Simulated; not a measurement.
**Habitual settings against a tight run: MgZn₃ (P1, 4 atoms in the cell)**

Self-consistent single point.

```
CELL_PARAMETERS angstrom
      2.90160     0.00000     0.00000
      0.00000     4.67577     0.00000
      0.00000     0.00000     4.88236
ATOMIC_POSITIONS crystal
  Mg 0.99980 0.49899 0.33773
  Zn 0.99663 0.99947 0.99514
  Zn 0.50882 0.99537 0.50487
  Zn 0.49475 0.50616 0.82893
```

Computed with PBEsol, default PAW files made with PBE (plane waves).

Base settings: basis.ecutwfc = 420 eV; kpoints.mp_grid.grid = 9 6 6; kpoints.mp_grid.shift = 0.5 0.5 0.5; hamiltonian.xc = pbesol; hamiltonian.pseudopotentials = {kind: paw} (the program's default PAW files); scf.occupations.method = gaussian; scf.occupations.width = 0.1 eV.

Tight run (finer mesh or higher cutoff; not a proven limit): basis.ecutwfc: 420 eV → 590 eV; kpoints.mp_grid.grid: 9 6 6 → 13 9 9; scf.convergence.dr2_threshold: default (1e-07 eV) → 1e-09 eV. It gave Fermi level (on the code's own zero) 9.45 eV; pressure -3.48 GPa; largest force (vector length) 0.127 eV/Å.

Quick runs, as changes from the base:
- A: the base itself
- B: basis.ecutwfc: 420 eV → 250 eV; kpoints.mp_grid.grid: 9 6 6 → 6 6 6; scf.occupations.method: gaussian → fermi_dirac; scf.occupations.width: 0.1 eV → 0.136 eV
- C: basis.ecutwfc: 420 eV → 210 eV; kpoints.mp_grid.grid: 9 6 6 → 2 2 2
- D: kpoints.mp_grid.grid: 9 6 6 → 4 4 4; hamiltonian.xc: pbesol → lda; scf.convergence.dr2_threshold: default (1e-07 eV) → 0.001 eV [LDA (PW92)]
- E: basis.ecutwfc: 420 eV → 250 eV; kpoints.mp_grid.grid: 9 6 6 → 1 1 1; scf.occupations.method: gaussian → cold; scf.occupations.width: 0.1 eV → 0.136 eV
- F: basis.ecutwfc: 420 eV → 295 eV; kpoints.mp_grid.grid: 9 6 6 → 8 8 8; scf.occupations.method: gaussian → fermi_dirac; scf.occupations.width: 0.1 eV → 0.2 eV; scf.convergence.dr2_threshold: default (1e-07 eV) → 0.001 eV

Energies are extrapolated to zero smearing width, which holds to low order in the width alone.

Dashes: energy of D, another energy zero.

† marks runs with another functional, U, potentials or spin treatment: their distance from the tight run is not a convergence error alone.

The count of work is k-points × plane waves × bands × iterations; it is no time. 

Pressures in the table are the program's without its Pulay estimate, at a fixed set of plane waves; the tight run's value above holds the estimate.

The starting cell comes from a database of computed structures (which also holds hypothetical and non-ambient phases and stackings), without a prior relaxation at this level. Its atoms were displaced at random from the sites of space group no. 25. In the base run, with a pressure of about -4 GPa the cell is away from its equilibrium volume at this level.

| run | energy less tight (meV/atom) | pressure less tight (GPa) | largest miss in a force vector (eV/Å) | count of work / tight |
|---|---|---|---|---|
| A | 4.6 | -0.15 | 0.029 | 0.17 |
| B | 892.9 | -56.21 | 0.166 | 0.052 |
| C | 3794.6 | -178.58 | 0.141 | 0.0015 |
| D† | – | -3.58 | 0.048 | 0.022 |
| E | 4971.4 | -55.54 | 1.985 | 0.00085 |
| F | 124.4 | -10.51 | 0.034 | 0.11 |

Among the runs at the tight run's level, the energy misses run from 4.6 to 4971.4 meV/atom.

Keys are those of the program.
